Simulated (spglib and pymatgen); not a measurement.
Eu(Ag₂Sb)₂ in R-3m

```cif
data_Ag12Eu3Sb6
_chemical_formula_sum 'Eu3 Ag12 Sb6'
_space_group_name_H-M_alt 'R-3m :H'
_space_group_IT_number 166
_space_group_name_Hall '-R 3 2"'
_cell_length_a 4.72072
_cell_length_b 4.72072
_cell_length_c 24.84679
_cell_angle_alpha 90.000
_cell_angle_beta 90.000
_cell_angle_gamma 120.000
loop_
_atom_site_label
_atom_site_type_symbol
_atom_site_symmetry_multiplicity
_atom_site_Wyckoff_symbol
_atom_site_fract_x
_atom_site_fract_y
_atom_site_fract_z
_atom_site_occupancy
Eu1 Eu 3 a 0.00000 0.00000 0.00000 1
Ag1 Ag 6 c 0.00000 0.00000 0.14424 1
Ag2 Ag 6 c 0.00000 0.00000 0.43510 1
Sb1 Sb 6 c 0.00000 0.00000 0.25807 1
```

Question: How many optical modes are there at Γ, of which symmetry, and which show in IR and Raman spectra?

Answer: Point group -3m, 7 atoms in the primitive cell, 21 modes. Γ = 3A1g + 3Eg + 4A2u + 4Eu. Acoustic: A2u + Eu. IR active: 3A2u + 3Eu. Raman active: 3A1g + 3Eg. Silent: none. (Labels as in phonopy's character tables, standard setting.)

Structure: Materials Project mp-1078223, relaxed with DFT. Worked out with spglib and pymatgen to 0.01 Å.
